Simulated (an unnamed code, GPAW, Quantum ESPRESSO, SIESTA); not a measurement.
## Code comparison for NaLiICl (P1, 4 atoms in the cell)

Self-consistent single point.

```
CELL_PARAMETERS angstrom
      4.09164     0.00000     0.00000
      0.00000     4.09164     0.00000
      0.00000     0.00000     6.21534
ATOMIC_POSITIONS crystal
  Na 0.49334 0.48004 0.51119
  Li 0.00176 0.01843 0.99629
  I  0.49678 0.47942 0.99479
  Cl 0.00812 0.02211 0.49772
```

Shared settings, as the unnamed code writes them: kpoints.mp_grid.grid = 1 1 1; scf.occupations.method = fermi_dirac; scf.occupations.width = 0.01 eV. Potentials and cutoffs stand in the table.

```json
[
 {"code": "Quantum ESPRESSO", "model": "LDA (PZ), GBRV 1.5 ultrasoft (LDA) pseudopotentials", "pressure (GPa)": "8.17", "largest force (eV/Å)": "0.264", "cutoff": "40 Ry"},
 {"code": "GPAW", "model": "LDA (Perdew-Wang 92), GPAW PAW datasets LDA (gpaw-data 1.0.1)", "pressure (GPa)": "8.20", "largest force (eV/Å)": "0.274", "cutoff": "800 eV"},
 {"code": "unnamed code", "model": "LDA (PW92), PAW files made with PBE", "pressure (GPa)": "8.07", "largest force (eV/Å)": "0.259", "cutoff": "420 eV"},
 {"code": "SIESTA", "model": "LDA PW92, numerical atomic orbitals DZP, PseudoDojo LDA standard norm-conserving potentials (rewritten from UPF to PSML)", "pressure (GPa)": "8.46", "largest force (eV/Å)": "0.337", "cutoff": "grid 350 Ry"}
]
```

Size of the force on each atom (eV/Å): Sizes of forces hide their directions.

| code | Na1 | Li2 | I3 | Cl4 |
|---|---|---|---|---|
| Quantum ESPRESSO | 0.152 | 0.229 | 0.264 | 0.061 |
| GPAW | 0.154 | 0.241 | 0.274 | 0.065 |
| unnamed code | 0.153 | 0.225 | 0.259 | 0.066 |
| SIESTA | 0.154 | 0.310 | 0.337 | 0.040 |

On the unnamed code's run: spin-orbit coupling is off.

The spread over the programs that give each value: pressure within 0.39 GPa; largest force within 0.078 eV/Å.

SIESTA uses small atom-centred bases, whose incompleteness enters pressures, forces and empty levels differently from a plane-wave cutoff. The unnamed code's pressure is given at a fixed set of plane waves, as the other plane-wave codes print theirs. The same LDA comes in different parametrisations, which differ slightly. In the force vectors, SIESTA (by 0.087) lies more than 0.08 eV/Å from the median of the plane-wave programs.

On the base mesh (4 4 3) the same programs gave: the unnamed code pressure -2.04 GPa, gap on the mesh 3.864 eV; Quantum ESPRESSO pressure -1.98 GPa; GPAW pressure -1.91 GPa; SIESTA pressure -1.95 GPa.

The values differ from the base mesh's, so the mesh still matters here: the table compares the programs at equal settings.

The starting cell comes from a database of computed structures (which also holds hypothetical and non-ambient phases and stackings), without a prior relaxation at this level. Its atoms were displaced at random from the sites of space group no. 123.

Left out of this page: CP2K (on another mesh); Elk and FLEUR (not drawn, or without a comparable value).

Keys are those of the unnamed code.
